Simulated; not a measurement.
Starting geometry of a relaxation: Ga(Me)3(NH3) (intended: bonds 3 C–Ga, 9 C–H, 1 Ga–N, 3 H–N), all coordinates scaled by 0.88.

```xyz
17

Ga    -0.2416     0.1241     0.1969
C      0.0025     1.8805    -0.0895
H      0.8912     2.0862    -0.4011
H     -0.1280     2.3844     0.7213
H     -0.6163     2.2315    -0.7384
C      0.3837    -0.5788     1.7247
H      1.2571    -0.2405     1.9490
H      0.4446    -1.5395     1.6899
H     -0.1913    -0.3667     2.4673
C     -1.6029    -0.6933    -0.6413
H     -2.4519    -0.3539    -0.3408
H     -1.6148    -1.6435    -0.4869
H     -1.5759    -0.5548    -1.5942
N      1.1944    -0.5927    -0.9765
H      1.1670    -1.4862    -0.9544
H      2.0039    -0.3292    -0.7037
H      1.0785    -0.3275    -1.8221
```
Charge 0, spin multiplicity 1.

Does this structure survive relaxation with PBE0/def2-TZVP, restricted, and what comes out?

After 18 energy evaluations the energy has fallen by 140.5 kcal/mol and the intended bonds are there. The end point (C3v): minimum.

Final geometry:
```xyz
17

Ga    -0.2321     0.1155     0.2015
C      0.0368     2.0682    -0.1220
H      1.0407     2.4021     0.1579
H     -0.6692     2.6513     0.4772
H     -0.1328     2.3438    -1.1674
C      0.4521    -0.6482     1.9158
H      1.4499    -0.2761     2.1680
H      0.4929    -1.7416     1.8971
H     -0.2077    -0.3703     2.7432
C     -1.8193    -0.7580    -0.6399
H     -2.7308    -0.4874    -0.0984
H     -1.7522    -1.8501    -0.6205
H     -1.9640    -0.4459    -1.6787
N      1.3180    -0.6558    -1.1428
H      1.3223    -1.6694    -1.1435
H      2.2360    -0.3371    -0.8543
H      1.1596    -0.3408    -2.0932
```

Bonds are judged by distance (1.2 times the sum of covalent radii, 1.32 for bridging hydrogen, 1.5 where pieces are held stiffly; atoms across a flat four-ring of two O, N, S or halogen bridges, and doubly bridged s-block atoms, are not joined).
